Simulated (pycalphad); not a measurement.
Computed with pycalphad from the COST 507 light-alloy database (1999), at 1 atm. These are 1990s assessments: newer ones move some temperatures and phases. Kinetics are ignored, which matters at the lower temperatures.

Molar enthalpy of Mg-0.22Li-3.59Al (at.%) in equilibrium (SER reference):

| T (K) | H (kJ/mol) | phases |
|---|---|---|
| 1050 | 30.21 | liquid |
| 1000 | 28.50 | liquid |
| 950 | 26.79 | liquid |
| 925 | 25.93 | liquid |
| 900 | 23.99 | liquid + hcp |
| 850 | 15.77 | hcp + liquid |
| 825 | 14.96 | hcp |
| 800 | 14.20 | hcp |
| 750 | 12.69 | hcp |
| 700 | 11.21 | hcp |
| 650 | 9.76 | hcp |
| 600 | 8.34 | hcp |
| 550 | 6.94 | hcp |
| 500 | 5.56 | hcp + ALMG_GAMMA |
| 450 | 4.05 | hcp + ALMG_GAMMA |
| 400 | 2.58 | hcp + ALMG_GAMMA + ALLI |
| 350 | 1.17 | hcp + ALMG_GAMMA + ALLI |

Cooling from 925 K to 825 K, across the freezing range, releases 11.0 kJ/mol, or 450 J/g. The slope is 34 J/(mol K) in the liquid and 31 J/(mol K) just below the solidus, where it includes any heat of precipitation. Liquidus 902 K, solidus 849 K. Changes were sought between steps of 25 K, so a narrower field can be missed.

Database names, with the compositions (at.%) that they take in these runs: ALMG_GAMMA: Mg 59 Al 41; ALLI: Al 51 Li 49.
